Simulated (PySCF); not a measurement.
(Z)-4-aminobut-2-enenitrile (C4H6N2), SMILES C(N)/C=C\C#N.

Coordinates come from a B3LYP-D3(BJ)/def2-SVP optimisation. One conformer was computed; it need not be the lowest.

Vertical ionisation energy (IE) and electron affinity (EA) in eV. Rows of orbital energies are one-electron estimates. Where ΔSCF, EOM or ADC give a negative EA the extra electron is unbound and the value depends on the basis.

```json
[
 {"level": "−ε(HOMO), −ε(LUMO), B3LYP/def2-TZVP (PySCF)", "IE": "7.24", "EA": "1.72"},
 {"level": "−ε(HOMO), −ε(LUMO), PBE/def2-TZVP (PySCF)", "IE": "(withheld)", "EA": "(withheld)"}
]
```

Problem. Complete the blanks. (Estimate from the structure and the level; the computed values follow.)

Solution. 
- −ε(HOMO), −ε(LUMO), PBE/def2-TZVP (PySCF), IE: 5.98
- −ε(HOMO), −ε(LUMO), PBE/def2-TZVP (PySCF), EA: 2.45
